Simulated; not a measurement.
# Stack of 2H-WS2 under 2H-WSSe, upper layer turned by 180° in a perpendicular field, part 2 of 4

What dipole does a perpendicular field induce in the stack of 2H-WS2 under 2H-WSSe, upper layer turned by 180°, and does the gap follow? A positive field points along +c.

Plane-wave DFT, PBE-D3(BJ), built-in PAW (the session's first sound run).

So far. Step 2 (Relaxing the slab): The lattice constant a goes from 3.215 to 3.187 Å.

### 3. Atoms held, field 0

A sawtooth potential applies the field, turning back in the middle of the vacuum. With the dipole correction the typed value is the field outside the slab. The induced dipole is small, so the SCF threshold is tight.

The cell differs from the one that the last finished run ended in (c 44.061 → 27.400 Å).

input.yaml

```yaml
crystal:
  lattice:
    - [3.1867119167, 0.0, 0.0]
    - [-1.5933559583, 2.7597734744, 0.0]
    - [0.0, 0.0, 27.3998526772]
  atoms:
    - { symbol: S, position: [0.3333333333, 0.6666666667, 0.3284689194] }
    - { symbol: W, position: [0.0, 0.0, 0.3856200071] }
    - { symbol: S, position: [0.3333333333, 0.6666666667, 0.4427179217] }
    - { symbol: Se, position: [0.0, 0.0, 0.5516525902] }
    - { symbol: W, position: [0.3333333333, 0.6666666667, 0.6147860969] }
    - { symbol: S, position: [0.0, 0.0, 0.6715310806] }
kpoints:
  mp_grid: { grid: [18, 18, 1] }
  band_path:
    path: [[0, 0, 0], [0.5, 0, 0], [0.33333333, 0.33333333, 0], [0, 0, 0]]
    npoints: 16
hamiltonian:
  xc: pbe
  dispersion: d3bj
scf:
  occupations: { method: fermi_dirac, width: 0.02585 }
  convergence: { dr2_threshold: 1.0e-10 }
efield:
  axis: 3
  dipole_correction: true
  ramp_position: 0.97
  ramp_width: 0.06
  amplitude: 0
output:
  dos: { projected: true, e_range: [-6, 5] }
  bader: true
  write_potential: true
  write_density: true
  volumetric_format: npy
  elf: true
```

The run is started by

```console
$ dft run input.yaml --threads 4 --pin off --max-ram 6144MiB --backend cpu --events-out ev --progress --plain --runs-dir out
```

Numbers of over 12 decimals in the logs are rounded to 6 here.

Log:

```text
[...]
Crystal: 6 atoms, lattice volume = 240.971 Å³
Basis set: ecut = 420 eV, 4747 PW (Γ)
Bands: 38, of which v1, the nominal top of the filled ones, is band 31 counted from 1 (30 counted from 0)
Symmetry: 6 space group operations
[...]
k-points: 37 of 324 (time reversal used)
[...]
SCF iter   1: F=—  HF=-28951.621986 eV  |F-HF|=—  |Δ(HF+E_count)|=         —  Δρ=3.55e-3  dr2=3.37e-2  ethr=1.77e-3  p=-0.023 e·Å  D=-1.71e-2 V/Å  ΔV_dip=0.47 eV  dr2_dipole=3.83e-4  V_vac-E_F(+/−)=5.29/4.82 eV  ⟨swp⟩=10.7  Hψ=7138  notcnv=0
efield: sawtooth ramp at fractional position 0.9700 (set: `efield.ramp_position`, or a place that a band, a saddle search or an elastic batch's reference lends), width 0.0600; the density the first Hamiltonian is built on has a dipole p = -0.023 e·Å; the dipole correction subtracts the counter field D = -1.71e-2 V/Å, which shifts the + side's vacuum level by +0.47 eV against the − side's; the planar-averaged density in the ramp window peaks in size at 2.7e-5 e/Å³
[...]
SCF iter   2: F=—  HF=-28951.626843 eV  |F-HF|=—  |Δ(HF+E_count)|=   4.86e-3  Δρ=1.92e-3  dr2=9.61e-3  ethr=5.43e-5  p=-0.020 e·Å  D=-1.48e-2 V/Å  ΔV_dip=0.41 eV  dr2_dipole=2.42e-3  V_vac-E_F(+/−)=5.10/4.70 eV  ⟨swp⟩=3.2  Hψ=2785  notcnv=0  defer=62
[...]
SCF iter  13: F=-28951.630568 eV  HF=-28951.630568 eV  |F-HF|=6.18e-11  |Δ(HF+E_count)|=  7.28e-11  Δρ=4.80e-8  dr2=9.41e-12  ethr=1.00e-12  p=-0.032 e·Å  D=-2.38e-2 V/Å  ΔV_dip=0.65 eV  dr2_dipole=1.31e-13  V_vac-E_F(+/−)=5.16/4.51 eV  ⟨swp⟩=9.0  Hψ=3524  notcnv=0
SCF 1 converged in 13 iterations: F = -28951.630568 eV  dr2 = 9.41e-12
[...]
NSCF: frozen V_eff on 49 k-points
efield: sawtooth ramp at fractional position 0.9700 (kept from the solve that this one continues, or follows in the run), width 0.0600; the density the first Hamiltonian is built on has a dipole p = -0.032 e·Å; the dipole correction subtracts the counter field D = -2.38e-2 V/Å, which shifts the + side's vacuum level by +0.65 eV against the − side's; the planar-averaged density in the ramp window peaks in size at 6.7e-6 e/Å³
[...]
SCF converged after 13 iterations
Free energy (F): -28951.630568 eV
[...]
Internal energy: -28951.630568 eV  (E = F + TS)
E sigma→0 (E₀):  -28951.630568 eV
Fermi energy:    3.049592 eV
Dipole field:    D = -0.023754 V/Å  (p = -0.031632 e·Å, saw-weighted, corrected)
Work function:   Φ+ = 5.1572 eV   Φ− = 4.5064 eV
Levels:          The Fermi level and band energies are counted from a zero that moves with the ramp; work functions are not
[...]
--- Band table (eV; the first three rows and the last of 37) ---
  k-point 0: bands = [... 27 lower, 1.3524, 1.3524, 1.8797, 2.4637, 4.6876, 4.6876, 4.8465, 4.8465, ... 3 higher]
  k-point 1: bands = [... 27 lower, 1.2763, 1.3221, 1.8839, 2.4103, 4.6426, 4.7405, 4.7756, 4.8085, ... 3 higher]
  k-point 2: bands = [... 27 lower, 1.0905, 1.2496, 1.8185, 2.2512, 4.4931, 4.5935, 4.6717, 5.0449, ... 3 higher]
  k-point 36: bands = [... 27 lower, -0.4265, 0.0291, 1.7995, 2.4655, 3.6175, 4.4419, 4.9294, 5.6639, ... 3 higher]
--- Bader charges: 6 sites ---
  site symbol  charge [e]  shift [e]
     0      S     -0.6899     0.0024
     1      W      1.3781     0.0048
     2      S     -0.6985     0.0024
     3     Se     -0.5123     0.0013
     4      W      1.2139     0.0038
     5      S     -0.6913     0.0025
  estimated error of the sums over rays = 4.7e-4 e
```

Run time: 24 s. Hardware: 4 threads of Intel Xeon Platinum 8488C (Sapphire Rapids), shared host; peak memory 0.81 GiB; 91 s of CPU time.

Numbers from this step:

* gap on the k-mesh: 1.152 eV
* dipole along the normal: -0.03163 e·Å
* gap along the path: 1.152 eV
* smallest direct gap along the path: 1.152 eV
* step between the vacuum levels: 0.6508 eV
* ionisation energy, upper face: 5.741 eV
* electron affinity, upper face: 4.589 eV
* ionisation energy, lower face: 5.090 eV
* gap, the smaller of path and mesh: 1.152 eV

Running mean over a fixed 2.7 Å (it still follows the layers) of the planar mean; the ramp of the sawtooth is left out. The electron's electrostatic potential energy less the Fermi level by z:

```tsv
z (Å)	electron's electrostatic potential energy less the Fermi level (eV)
4	4.51
5	4.50
6	4.47
7	3.72
8	-0.728
9	-6.36
10	-11.9
11	-12.0
12	-7.47
13	-2.14
14	-0.966
15	-4.12
16	-10.1
17	-11.1
18	-8.90
19	-1.96
20	2.89
21	5.04
22	5.15
23	5.16
24	5.16
```

The density of states has structure finer than the step of the table below, so its rows give means over 0.2 eV, whole bins alone (the curve runs from -6 to 2.13 eV). Peaks (eV: height): -5.56: 7.23, -4.87: 17.0, -4.62: 16.7, -4.04: 8.05, -3.35: 8.02, -2.97: 8.00, 1.53: 9.47.

Density of states against energy, zero at the Fermi level of the run, which the smearing sets inside the gap; means over each step:

```tsv
energy (eV)	density of states (states/eV a cell)
-5.8	4.15
-5.6	4.16
-5.4	3.43
-5.2	2.40
-5.0	5.54
-4.8	5.30
-4.6	7.67
-4.4	2.93
-4.2	3.35
-4.0	6.22
-3.8	4.46
-3.6	3.85
-3.4	6.32
-3.2	4.93
-3.0	5.38
-2.8	4.81
-2.6	4.98
-2.4	4.34
-2.2	4.37
-2.0	5.66
-1.8	4.17
-1.6	2.05
-1.4	3.44
-1.2	3.94
-1.0	1.89
-0.8	1.15
-0.6	0.406
-0.4	0
-0.2	0
0.0	0
0.2	0
0.4	0
0.6	0.103
0.8	1.74
1.0	3.02
1.2	2.52
1.4	6.08
1.6	7.16
1.8	5.38
2.0	5.90
```

Projected DOS per atom over height of the atomic layer and energy from the Fermi level. Layers: S W S Se W S from below.

Values in states/eV, 22 rows by 6 columns, each cell a mean:
```
0.47 2.26 0.49 0.43 1.50 0.36
0.88 2.94 0.73 0.35 1.13 0.20
0.48 1.81 0.45 0.16 0.34 0.07
0.20 0.83 0.23 0.08 0.17 0.03
0.00 0.01 0.00 0.00 0.00 0.00
0.00 0.00 0.00 0.00 0.00 0.00
0.00 0.00 0.00 0.00 0.00 0.00
0.00 0.04 0.02 0.08 0.43 0.08
0.02 0.09 0.04 0.32 1.32 0.45
0.08 0.53 0.13 0.57 1.34 0.68
0.31 1.22 0.27 0.65 0.69 0.39
0.42 1.59 0.39 1.03 0.89 0.60
0.70 0.31 0.62 1.11 0.66 0.97
1.01 0.36 0.95 1.00 0.83 1.08
1.37 0.83 1.38 0.50 0.69 0.62
0.69 0.76 0.69 0.52 0.88 0.76
0.65 0.72 0.64 0.94 0.95 1.24
0.57 0.70 0.59 0.37 0.42 0.47
1.18 1.08 1.10 0.81 1.00 1.18
0.66 0.57 0.58 0.79 0.70 0.85
0.95 0.91 0.87 0.37 0.30 0.38
0.89 0.70 0.87 0.60 0.60 0.70
```
Columns: height of the atomic layer (Å) from 9 to 18.4 (not evenly spaced); rows upwards: energy from the Fermi level (eV) from -5.96 to 2.05.

The electronic bands at the labelled points (eV, zero at the Fermi level of the run, which the smearing sets inside the gap):

```tsv
point	band 28	band 29	band 30	band 31	band 32	band 33	band 34	band 35
Γ	-1.70	-1.70	-1.17	-0.59	1.64	1.64	1.80	1.80
halfway	-2.30	-2.05	-2.03	-1.48	1.05	1.30	1.61	2.02
M	-2.53	-2.16	-1.55	-1.44	1.60	2.05	2.32	2.51
halfway	-3.24	-2.83	-1.68	-0.93	1.28	1.94	2.28	2.43
K	-3.48	-3.02	-1.25	-0.58	0.57	1.39	1.88	2.61
halfway	-2.51	-2.09	-2.03	-1.29	0.70	1.28	1.58	1.85
Γ	-1.70	-1.70	-1.17	-0.59	1.64	1.64	1.80	1.80
```

ELF in the ca plane at fractional y = 1.000, with atoms of W and Se and S within 0.2 Å of it. It is the smooth field of the valence electrons, not physical close to the nuclei.

Ten even steps from '0' (0.00) to '9' (0.86), each cell a mean:
```
00000000000000000001224755732210059973575326
00000000000000000124553476435531028998885224
00000000000000002578885322368875103677752222
00000000000000014789887433578887300122321342
00000000000000013688886423478887201344432232
00000000000000001356764244246763015888874223
00000000000000000012333677623320049986785225
00000000000000000001225723842100069951475226
```
Columns run along c (16.0 Å, from fractional 0.07 to 0.65 of the cell), rows up along a (3.2 Å). Atoms in or near the plane, at fractional coordinates: W at (0.39, 0.00), Se at (0.55, 0.00).

Valence density in the ca plane at fractional y = 1.000, with atoms of W and Se and S within 0.2 Å of it. It is the smooth field of the valence electrons, not physical close to the nuclei.

Values in e/Å³, 5 rows by 16 columns, each cell a mean:
```
 0  0  0  0  0  0  0  0  3  3  0  0  0  9  1  0
 0  0  0  0  0  0  0  0  1  1  0  0  0  0  0  0
 0  0  0  0  0  0  0  1  0  0  1  0  0  0  0  1
 0  0  0  0  0  0  0  0  1  1  0  0  0  1  1  0
 0  0  0  0  0  0  0  0  3  4  0  0  0 16  1  0
```
Columns run along c (16.0 Å, from fractional 0.07 to 0.65 of the cell), rows up along a (3.2 Å). Atoms in or near the plane, at fractional coordinates: W at (0.39, 0.00), Se at (0.55, 0.00).

Electrostatic potential energy in the ca plane at fractional y = 1.000, with atoms of W and Se and S within 0.2 Å of it. With pseudopotentials it is smooth inside the atoms' cores, unlike the true potential.

Ten even steps from '0' (-42 eV) to '9' (8 eV), each cell a mean:
```
99999999998400005899999856765788841215899999
99999999998731137899999865556888874358999999
99999999888876678888999998788766788889999999
99999999877888888778999999998755689999999999
99999999877888888778999999888765688999999999
99999999988764468889999986567877787678999999
99999999998510016899999855655888862126999999
99999999998300004899999757764788831324899999
```
Columns run along c (16.0 Å, from fractional 0.21 to 0.79 of the cell; values clipped at the 3rd and 97th percentile), rows up along a (3.2 Å). Atoms in or near the plane, at fractional coordinates: W at (0.39, 0.00), Se at (0.55, 0.00), S at (0.67, 0.00).

The gap is 1.15 eV, with the valence edge 5.74 eV and the conduction edge 4.59 eV under the upper vacuum level. Spin-orbit coupling, left out in this run, matters for the bands of elements this heavy.

### 4. Atoms held, field 0.1 V/Å

Edit input.yaml of step 3 so:

```diff
@@ -28,6 +28,4 @@
   ramp_width: 0.06
-  amplitude: 0
+  amplitude: 0.1
 output:
-  dos: { projected: true, e_range: [-6, 5] }
-  bader: true
   write_potential: true
@@ -35,2 +33 @@
   volumetric_format: npy
-  elf: true
```

Log:

```text
[...]
Crystal: 6 atoms, lattice volume = 240.971 Å³
Basis set: ecut = 420 eV, 4747 PW (Γ)
Bands: 38, of which v1, the nominal top of the filled ones, is band 31 counted from 1 (30 counted from 0)
Symmetry: 6 space group operations
[...]
k-points: 37 of 324 (time reversal used)
[...]
k-point 0: bands = [... 27 lower, 1.3933, 1.3933, 1.8712, 2.4862, 4.6451, 4.6451, 4.8026, 4.8026, ... 3 higher]
  k-point 1: bands = [... 27 lower, 1.3170, 1.3532, 1.8774, 2.4357, 4.5987, 4.6969, 4.7372, 4.7606, ... 3 higher]
  k-point 2: bands = [... 27 lower, 1.1305, 1.2655, 1.8064, 2.2864, 4.4445, 4.5550, 4.6293, 5.0017, ... 3 higher]
  k-point 36: bands = [... 27 lower, -0.4472, 0.0705, 1.7575, 2.5050, 3.5746, 4.4835, 4.9112, 5.6806, ... 3 higher]
[key lines of the parts left out:]
SCF converged after 15 iterations
Free energy (F): -28951.629961 eV
Fermi energy:    3.045187 eV
Dipole field:    D = 0.014633 V/Å  (p = 0.019486 e·Å, saw-weighted, corrected)
```

Run time: 12 s. Hardware: 4 threads; peak memory 0.79 GiB.

The dipole is 0.0195 e·Å, 0.0511 e·Å from its value without field, and the gap 1.070 eV.

### 5. Single point, field -0.1 V/Å

Edit input.yaml of step 4 so:

```diff
@@ -28,3 +28,3 @@
   ramp_width: 0.06
-  amplitude: 0.1
+  amplitude: -0.1
 output:
```

Log:

```text
[...]
Crystal: 6 atoms, lattice volume = 240.971 Å³
Basis set: ecut = 420 eV, 4747 PW (Γ)
Bands: 38, of which v1, the nominal top of the filled ones, is band 31 counted from 1 (30 counted from 0)
Symmetry: 6 space group operations
[...]
k-points: 37 of 324 (time reversal used)
[...]
k-point 0: bands = [... 27 lower, 1.3106, 1.3106, 1.8839, 2.4456, 4.7294, 4.7294, 4.8902, 4.8902, ... 3 higher]
  k-point 1: bands = [... 27 lower, 1.2346, 1.2895, 1.8870, 2.3895, 4.6854, 4.7843, 4.8132, 4.8562, ... 3 higher]
  k-point 2: bands = [... 27 lower, 1.0496, 1.2318, 1.8291, 2.2194, 4.5402, 4.6321, 4.7134, 5.0877, ... 3 higher]
  k-point 36: bands = [... 27 lower, -0.4015, -0.0126, 1.8407, 2.4254, 3.6601, 4.3994, 4.9426, 5.6507, ... 3 higher]
[key lines of the parts left out:]
SCF converged after 16 iterations
Free energy (F): -28951.636286 eV
Fermi energy:    3.055992 eV
Dipole field:    D = -0.062122 V/Å  (p = -0.082727 e·Å, saw-weighted, corrected)
```

Run time: 12 s. Hardware: 4 threads; peak memory 0.8 GiB; 47 s of CPU time.

The dipole is -0.0827 e·Å, -0.0511 e·Å from its value without field, and the gap 1.214 eV.

### 6. Single point, field 0.5 V/Å

Edit input.yaml of step 5 so:

```diff
@@ -28,3 +28,3 @@
   ramp_width: 0.06
-  amplitude: -0.1
+  amplitude: 0.5
 output:
```

Log:

```text
[...]
Crystal: 6 atoms, lattice volume = 240.971 Å³
Basis set: ecut = 420 eV, 4747 PW (Γ)
Bands: 38, of which v1, the nominal top of the filled ones, is band 31 counted from 1 (30 counted from 0)
Symmetry: 6 space group operations
[...]
k-points: 37 of 324 (time reversal used)
[...]
k-point 0: bands = [... 27 lower, 1.5465, 1.5465, 1.8104, 2.6040, 4.4687, 4.4687, 4.6270, 4.6270, ... 3 higher]
  k-point 1: bands = [... 27 lower, 1.4532, 1.4693, 1.8416, 2.5630, 4.4129, 4.5237, 4.5619, 4.5842, ... 3 higher]
  k-point 2: bands = [... 27 lower, 1.2800, 1.2967, 1.7706, 2.4412, 4.2375, 4.4004, 4.4546, 4.8263, ... 3 higher]
  k-point 36: bands = [... 27 lower, -0.4717, 0.2305, 1.5849, 2.6538, 3.3999, 4.6392, 4.8017, 5.5877, ... 3 higher]
[key lines of the parts left out:]
SCF converged after 16 iterations
Free energy (F): -28951.678718 eV
Fermi energy:    3.029778 eV
Dipole field:    D = 0.168574 V/Å  (p = 0.224488 e·Å, saw-weighted, corrected)
```

The job ended after 13 s (4 threads; peak memory 0.8 GiB; 49 s of CPU time).

The dipole is 0.224 e·Å, 0.256 e·Å from its value without field, and the gap 0.746 eV.

### 7. Single point, field -0.3 V/Å

Edit input.yaml of step 6 so:

```diff
@@ -28,4 +28,6 @@
   ramp_width: 0.06
-  amplitude: 0.5
+  amplitude: -0.3
 output:
+  dos: { projected: true, e_range: [-6, 5] }
+  bader: true
   write_potential: true
@@ -33 +35,2 @@
   volumetric_format: npy
+  elf: true
```

Log:

```text
[...]
Crystal: 6 atoms, lattice volume = 240.971 Å³
Basis set: ecut = 420 eV, 4747 PW (Γ)
Bands: 38, of which v1, the nominal top of the filled ones, is band 31 counted from 1 (30 counted from 0)
Symmetry: 6 space group operations
[...]
k-points: 37 of 324 (time reversal used)
[...]
k-point 36: bands = [... 27 lower, -0.3422, -0.0966, 1.9202, 2.3440, 3.7438, 4.3117, 4.9521, 5.6366, ... 3 higher]
--- Bader charges: 6 sites ---
  site symbol  charge [e]  shift [e]
     0      S     -0.6765     0.0024
     1      W      1.3783     0.0048
     2      S     -0.7059     0.0024
     3     Se     -0.5041     0.0013
     4      W      1.2129     0.0038
     5      S     -0.7047     0.0025
  estimated error of the sums over rays = 4.8e-4 e
[key lines of the parts left out:]
SCF converged after 15 iterations
Free energy (F): -28951.663047 eV
Fermi energy:    3.077350 eV
Dipole field:    D = -0.138828 V/Å  (p = -0.184876 e·Å, saw-weighted, corrected)
```

The job ended after 23 s (4 threads; peak memory 0.8 GiB; 91 s of CPU time).

The dipole is -0.185 e·Å, -0.153 e·Å from its value without field, and the gap 1.318 eV.

### 8. Response, atoms held

This step: plane-wave DFT, PBE-D3(BJ), built-in PAW; response to a field along the normal, atoms held.

The dipoles give the slope, and the difference of two potentials shows where the field is screened.

Numbers from this step:

```yaml
equivalent_conductor_thickness_p_eps_0ae: 10.52 Å
distance_between_the_outer_atoms: 9.400 Å
```

Table of dipole of the cell by applied field:

```tsv
applied field (V/Å)	dipole of the cell (e·Å)
-0.300	-0.185
-0.100	-0.0827
0.000	-0.0316
0.100	0.0195
0.500	0.224
```

Local field over the applied field, running mean. From the potentials at -0.1 and 0.1 V/Å; running mean over 2.5 Å. Table of local field over applied field by z:

```tsv
z (Å)	local field over applied field
5	0.997
6	0.971
7	0.823
8	0.496
9	0.177
10	0.0562
11	0.0483
12	0.117
13	0.252
14	0.258
15	0.122
16	0.0443
17	0.0410
18	0.102
19	0.353
20	0.702
21	0.936
22	0.992
23	0.999
```

Electrons, planar mean, per unit field. Table of induced electron density by z:

z (Å), induced electron density (e/Å³ per V/Å) and a bar from the least value:
```
      4.5    0.00000 ###############
      5.0    0.00001 ###############
      5.5    0.00004 ###############
      6.0    0.00013 ###############
      6.5    0.00037 ################
      7.0    0.00098 ###################
      7.5    0.00230 ########################
      8.0    0.00362 ##############################
      8.5    0.00205 #######################
      9.0    0.00099 ###################
      9.5    0.00036 ################
     10.0   -0.00054 ############
     10.5    0.00008 ###############
     11.0    0.00033 ################
     11.5    0.00000 ###############
     12.0   -0.00084 ###########
     12.5   -0.00118 ##########
     13.0   -0.00203 ######
     13.5   -0.00025 ##############
     14.0    0.00185 #######################
     14.5    0.00153 #####################
     15.0    0.00080 ##################
     15.5    0.00049 #################
     16.0   -0.00055 ############
     16.5   -0.00027 ##############
     17.0    0.00018 ###############
     17.5    0.00041 ################
     18.0   -0.00064 ############
     18.5   -0.00089 ###########
     19.0   -0.00261 ####
     19.5   -0.00348 
     20.0   -0.00198 ######
     20.5   -0.00082 ###########
     21.0   -0.00030 #############
     21.5   -0.00011 ##############
     22.0   -0.00004 ###############
     22.5   -0.00001 ###############
     23.0    0.00000 ###############
```

The smaller of the gaps on the path and on the k-mesh, counted as 0 under 0.03 eV. Table of gap by applied field:

```tsv
applied field (V/Å)	gap (eV)
-0.300	1.32
-0.100	1.21
0.000	1.15
0.100	1.07
0.500	0.746
```

By hand: between -0.1 and 0.1 V/Å the dipole changes by 0.1022 e·Å, a slope of 0.5111 e·Å²/V. A perfect conductor of thickness t has p = ε₀AEt, so t = 180.95 × 0.5111 / 8.795 = 10.52 Å (e/ε₀ = 180.95 V·Å, A in Å²).

The induced dipole is that of a conductor 10.52 Å thick.

[end of part 2 of 4]

[Logs are printed without paths, hosts, clocks, repeated set-up lines and the standing remarks that a program may print on its own settings, such as how far it seeks lower states.]

[Hosts, paths, dates, database ids (printed as entryN), source tags and the programs' standing remarks are cut or masked in the printed files.]

[Maps of the electrostatic potential energy from the program leave out the sawtooth potential of an applied field or a dipole correction, so their vacuum need not be flat; planar profiles and work functions include it.]

[The density of states shown here was stored with 400 of the rows of the run's finer table, so its peaks can read low, often by over a quarter, or be missed, and its means over a window can be off by a tenth or more.]
